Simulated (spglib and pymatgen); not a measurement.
Simulated powder pattern, Fe Kα, λ = 1.93735 Å (kinematic, ideal powder, no thermal factors, no anomalous dispersion; the 14 strongest lines at most, above 1 %, up to 2θ = 90°):

```json
[
 {"2θ (°)": "30.99", "I/Imax (%)": "30"},
 {"2θ (°)": "40.73", "I/Imax (%)": "100"},
 {"2θ (°)": "47.84", "I/Imax (%)": "86"},
 {"2θ (°)": "53.70", "I/Imax (%)": "28"},
 {"2θ (°)": "57.41", "I/Imax (%)": "5.0"},
 {"2θ (°)": "58.10", "I/Imax (%)": "5.8"},
 {"2θ (°)": "61.99", "I/Imax (%)": "5.3"},
 {"2θ (°)": "64.60", "I/Imax (%)": "28"},
 {"2θ (°)": "74.74", "I/Imax (%)": "11"},
 {"2θ (°)": "78.49", "I/Imax (%)": "5.3"},
 {"2θ (°)": "81.91", "I/Imax (%)": "16"},
 {"2θ (°)": "84.26", "I/Imax (%)": "28"},
 {"2θ (°)": "86.46", "I/Imax (%)": "12"},
 {"2θ (°)": "89.23", "I/Imax (%)": "17"}
]
```

**Question.** Which structure gives this pattern?
(A) TbAgPb, P6₃mc (No. 186), a = b = 4.7777 Å, c = 7.5245 Å, α = β = 90.00°, γ = 120.00°
(B) CeAgPb, P6₃mc (No. 186), a = b = 4.8840 Å, c = 7.7832 Å, α = β = 90.00°, γ = 120.00°
(C) TbMgAg, P-62m (No. 189), a = b = 7.6920 Å, c = 4.1141 Å, α = β = 90.00°, γ = 120.00°
(D) Tb(SiAg)2, I4/mmm (No. 139), a = b = 4.1415 Å, c = 10.7180 Å, α = β = γ = 90.00°

**Answer.** A, TbAgPb, P6₃mc (No. 186), a = b = 4.7777 Å, c = 7.5245 Å, α = β = 90.00°, γ = 120.00°

Other candidates: CeAgPb, DFT-relaxed, Materials Project mp-13407; TbMgAg, DFT-relaxed, Materials Project mp-1205829; Tb(SiAg)2, DFT-relaxed, Materials Project mp-4614.

Coordinates from mp-31447 of the Materials Project (computed, not measured). By spglib and pymatgen, symprec 0.01 Å.
